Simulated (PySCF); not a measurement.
PySCF job for Si(Br)(OH)3 (BrH₃O₃Si), SMILES O[Si](O)(O)Br, SMD-ωB97X/def2-SVP. The structure is a stationary point at PBE-D3(BJ)/def2-SVP. The values are those of a single conformer.

```python
import numpy as np
from pyscf import gto, scf, dft
from pyscf.solvent import smd

mol = gto.M(
    atom='''
    O     0.19220216   -2.01551006   -0.56830681
    Si   -0.52603574   -0.67228264    0.07904907
    O    -0.84660610   -0.93644421    1.68114990
    O    -1.94112219   -0.36506836   -0.72255732
    Br    0.85881102    1.09721883   -0.12915860
    H     0.51578979   -1.91452516   -1.48047292
    H    -0.06396975   -1.00893918    2.25488434
    H    -2.38149667    0.46894337   -0.48283362
    ''',
    basis='def2-SVP',
    charge=0,
    spin=0,
    max_memory=1600,
    verbose=3,
)
mf = dft.RKS(mol, xc='wb97x').density_fit(auxbasis='def2-universal-jkfit')
mf.grids.level = 3
mf.conv_tol = 1e-9
mf.max_cycle = 100
mf.kernel()
res = {}
for name in ['water', 'cyclohexanone', 'toluene']:
    s = mf.SMD()
    s.with_solvent.solvent, s.with_solvent.sasa_ng = name, 302
    s.kernel(mf.make_rdm1())
    res[name] = (s.e_tot, s.with_solvent.get_cds(), s.dip_moment(), s.mo_energy, s.converged)
    print(f'SMD {name}: dG(solv) = {(s.e_tot - mf.e_tot) * 627.509474:.3f} kcal/mol, of which CDS {res[name][1] * 627.509474:.3f}')
```

Program output:

```
converged SCF energy = -3090.70340911987
converged SCF energy = -3090.72452225479
Dipole moment(X, Y, Z, Debye):  0.73707,  0.96551, -0.10766
SMD water: dG(solv) = -13.249 kcal/mol, of which CDS 1.547
converged SCF energy = -3090.71812967026
Dipole moment(X, Y, Z, Debye):  0.55779,  0.73543, -0.08195
SMD cyclohexanone: dG(solv) = -9.237 kcal/mol, of which CDS -3.274
converged SCF energy = -3090.71366444482
Dipole moment(X, Y, Z, Debye):  0.53586,  0.70603, -0.07912
SMD toluene: dG(solv) = -6.435 kcal/mol, of which CDS -3.487
```

The run converged.
